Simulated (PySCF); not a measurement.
Gas-phase reaction: 2 Al + 2 NH₃ + 3 HCl → AlCl₃.NH₃ + AlH₃.NH₃

Computed with PySCF and rigid-rotor harmonic-oscillator thermochemistry at 1 bar. † marks an energy on the PBE0/def2-TZVP geometry and frequencies; other levels use their own. MP2 and CCSD(T) freeze the core. 6-31G* has spherical d functions here. Open shells (unrestricted): Al (multiplicity 2, electronic degeneracy 6); the rest are closed-shell singlets. Spin-orbit splitting is ignored; it lowers the true energy and changes the entropy of Al. B3LYP is the form with VWN-RPA correlation. Adducts (AlCl₃.NH₃, AlH₃.NH₃) have no counterpoise correction, and HF, PBE, BLYP, B3LYP and PBE0 lack dispersion. AlH₃.NH₃: computed as isolated molecules; such fragments, hydroxides, amides, oligomers or adducts are transient or little studied in the gas. MP2 isn't extrapolated to the basis-set limit; its ΔH°(298 K) is -1167.7 kJ in def2-SVP and -1140.7 kJ in def2-TZVPP. CCSD(T) isn't extrapolated to the basis-set limit. The harmonic model lacks anharmonicity and excited electronic states, which grow with temperature; levels with a mode under 35 cm⁻¹ are left out. Soft modes under 120 cm⁻¹ make the harmonic entropy rough for AlCl₃.NH₃.

```
level              ΔE electronic, kJ  ΔH°(298 K), kJ  ΔS°(298 K), J/K  ΔG°(1200 K), kJ
-----------------  -----------------  --------------  ---------------  ---------------
B3LYP/def2-TZVP†               -1077           -1061             -633             -315
BLYP/def2-TZVP†                -1025           -1009             -633             -263
CCSD(T)/def2-SVP†              -1134           -1117             -633             -372
HF/6-31G*                      -1082           -1064             -637             -312
HF/def2-TZVP†                  -1033           -1016             -633             -271
MP2/def2-SVP†                  -1184           -1168             -633             -422
MP2/def2-TZVPP†                -1157           -1141             -633             -395
PBE0/def2-SVP†                 -1182           -1166             -633             -420
LDA/def2-TZVP†                 -1220           -1204             -633             -458
```
ΔH° is lowest at LDA/def2-TZVP† and highest at BLYP/def2-TZVP†. No reference value is set beside these.
